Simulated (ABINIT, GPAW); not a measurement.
A GPAW input for a self-consistent single point of Li2MgZrO4 (P1, 8 atoms in the cell) (DFT LDA (Perdew-Wang 92), plane waves, GPAW PAW datasets LDA (gpaw-data 1.0.1)):

```python
from ase import Atoms
from ase.units import GPa
from gpaw import GPAW

atoms = Atoms(['Li', 'Li', 'Mg', 'Zr', 'O', 'O', 'O', 'O'],
              cell=[[-2.131185, 2.131185, 4.521435],
                    [2.131185, -2.131185, 4.521435],
                    [2.131185, 2.131185, -4.521435]],
              scaled_positions=[[0.510066, 0.496330, 0.004606],
                                [0.737989, 0.243475, 0.489658],
                                [0.253829, 0.741737, 0.499030],
                                [-0.000142, -0.002215, 0.006900],
                                [0.764153, 0.773972, -0.000310],
                                [0.224338, 0.223659, -0.009714],
                                [0.014025, 0.523852, 0.499075],
                                [0.495743, 0.999190, 0.510755]],
              pbc=True)

calc = GPAW(mode={'name': 'pw', 'ecut': 950},
            xc='LDA',
            kpts={'size': (4, 4, 5), 'gamma': True},
            occupations={'name': 'fermi-dirac', 'width': 0.05},
            nbands=-8,
            convergence={'bands': -6},
            symmetry={'symmorphic': False, 'tolerance': 0.0005},
            maxiter=120,
            txt='-')

atoms.calc = calc

energy = atoms.get_potential_energy()
print('Energy (eV):', round(energy, 6))
forces = atoms.get_forces()
print('Forces (eV/Ang):')
print(forces.round(5))
stress = atoms.get_stress()
print('Stress (GPa, Voigt):', (stress / GPa).round(4))
```

Give the ABINIT input for the same structure, mesh, smearing and functional.

This is the input that was run; spellings and numerical settings could be chosen otherwise.

```
# Li2MgZrO4, PseudoDojo nc-sr-04 LDA standard
pp_dirpath "./"
pseudos "Li.upf, Mg.upf, Zr.upf, O.upf"
acell 3*1.0
rprim
        -4.0273559709    4.0273559709    8.5442738403
         4.0273559709   -4.0273559709    8.5442738403
         4.0273559709    4.0273559709   -8.5442738403
natom 8
ntypat 4
znucl 3 12 40 8
typat 1 1 2 3 4 4 4 4
xcart
        -0.0194577191    0.0390901953    4.5295283687
        -0.0103490344    2.0974526038    2.2236688616
         2.1033474615    0.0237030396    2.2450552492
         0.0102872300    0.0191231230    9.0010150762
         2.1514504382    2.1095982271    2.4344988542
         2.1090355943    2.1119297435   -2.4519244647
         2.1501568089   -0.0229145011    0.1754407209
         2.1614520894    0.0155747000    4.4498968554
      Angstrom
ecut 42 Ha
occopt 3
tsmear 0.05 eV
nband 34
kptopt 1
ngkpt 4 4 5
nshiftk 1
shiftk 0 0 0
nstep 60
toldfe 1.0e-09
prtwf 0
prtden 0
prtvol 1
```

Basis settings and potentials, where a program has them, do not carry over. This input uses DFT, LDA (PW92), plane waves, norm-conserving pseudopotentials (PseudoDojo nc-sr-04 LDA standard). LDA parametrisations can differ slightly between programs.

The starting cell comes from a database of computed structures (which also holds hypothetical and non-ambient phases and stackings), without a prior relaxation at this level. Its atoms were displaced at random from the sites of space group no. 119.
